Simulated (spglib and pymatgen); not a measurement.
Space group Cmcm (No. 63); a = 5.7139 Å, b = 8.7143 Å, c = 6.3233 Å, α = β = γ = 90.00°

| atom | site | symmetry | x | y | z |
|---|---|---|---|---|---|
| Li | 4c | m2m | 0.0000 | 0.1627 | 0.7500 |
| Mg | 4b | 2/m.. | 0.0000 | 0.5000 | 0.0000 |
| V | 4c | m2m | 0.0000 | 0.1458 | 0.2500 |
| O | 8f | m.. | 0.0000 | 0.2601 | 0.0294 |
| O | 8g | ..m | 0.2458 | 0.0198 | 0.2500 |

All O atoms are moved by 0.15 Å along [001], the rest is kept.

Q: What space group results, and how do the sites split?

A: Orthorhombic, point group mm2 (order 4, from 8), Pearson symbol oS28. (No energy is implied.) Sites in one of the equivalent settings:

Space group Cmc2₁ (No. 36); a = 5.7139 Å, b = 8.7143 Å, c = 6.3233 Å, α = β = γ = 90.00°

```csv
atom,site,symmetry,x,y,z
Li,4a,m..,0.0000,0.1627,0.7500
Mg,4a,m..,0.0000,0.5000,0.0000
V,4a,m..,0.0000,0.1458,0.2500
O,4a,m..,0.0000,0.2601,0.4943
O,4a,m..,0.0000,0.2601,0.0532
O,8b,1,0.2458,0.0198,0.2737
```

Structure: Materials Project mp-560157, relaxed with DFT. Analysis: spglib and pymatgen, 0.01 Å.
